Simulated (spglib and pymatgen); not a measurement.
Simulated powder pattern, Co Kα, λ = 1.79026 Å (kinematic, ideal powder, no thermal factors, no anomalous dispersion; the 14 strongest lines at most, above 1 %, up to 2θ = 90°):

```tsv
2θ (°)	I/Imax (%)
24.58	31
27.99	100
28.43	54
28.63	56
31.05	68
31.23	66
32.76	44
32.82	43
36.50	43
41.27	54
46.86	27
47.07	26
50.39	33
67.10	26
```

### Question
To which candidate does the pattern belong?
A) Rb2CoI4, P2₁/m (No. 11), a = 7.7130 Å, b = 8.1572 Å, c = 10.4341 Å, α = γ = 90.00°, β = 109.45°
B) RbCdF3, Pm-3m (No. 221), a = b = c = 4.4250 Å, α = β = γ = 90.00°
C) Cd3AsI3, Pm (No. 6), a = 7.4756 Å, b = 4.5575 Å, c = 7.8565 Å, α = γ = 90.00°, β = 90.71°
D) Rb2CdI4, P2₁/m (No. 11), a = 8.2156 Å, b = 8.4103 Å, c = 10.1595 Å, α = γ = 90.00°, β = 108.40°

### Answer
D, Rb2CdI4, P2₁/m (No. 11), a = 8.2156 Å, b = 8.4103 Å, c = 10.1595 Å, α = γ = 90.00°, β = 108.40°

Other candidates: RbCdF3, DFT-relaxed, Materials Project mp-6951; Rb2CoI4, DFT-relaxed, Materials Project mp-27517; Cd3AsI3, DFT-relaxed, Materials Project mp-676464.

Structure: Materials Project mp-1209531, relaxed with DFT. Worked out with spglib and pymatgen to 0.01 Å.
